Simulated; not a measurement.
ClO3Re, singlet, geometry from GFN2-xTB (such geometries of metal compounds can be far from the true shape) (core potentials on Re). Base run: CAM-B3LYP/def2-SVP.

Here is a job for the program.
Input for the program:
```yaml
crystal:
  periodic: [false, false, false]
  atoms:
    - {symbol: Re, position_ang: [0.16812656, -0.01347504, -0.11910118]}
    - {symbol: O, position_ang: [1.15972568, 1.26571270, 0.26276853]}
    - {symbol: O, position_ang: [0.90492451, -1.46700243, 0.21226182]}
    - {symbol: O, position_ang: [-0.32992847, 0.06225496, -1.70391054]}
    - {symbol: Cl, position_ang: [-1.55807447, 0.12487682, 1.10374294]}
basis:
  gaussian:
    orbitals: def2-SVP
hamiltonian:
  xc: cam_b3lyp
```

Each row names what was changed in the base input (with any setting that the change needs).

```csv
change,ΔE vs base (mEh)
base,0.000
forces = on,0.000
"final_grid = 10, 20, 41",0.001
lower_state_search = light,0.000
lower_state_search = full,0.000
"final_grid = 4, 8, 17",?
"point_charge = charge:-1.0 position_ang:3.2176, 3.8753, -0.1318",3.049
nuclear_model = gaussian,?
accuracy = high,-0.002
"point_charge = charge:0.5 position_ang:-4.5842, -1.7585, 0.4579",2.873
"point_charge = charge:1.0 position_ang:1.1168, 4.8179, -0.8354",-6.627
```

Some entries are withheld; supply them.


- final_grid = 4, 8, 17, ΔE vs base (mEh): 0.149
- nuclear_model = gaussian, ΔE vs base (mEh): 0.441
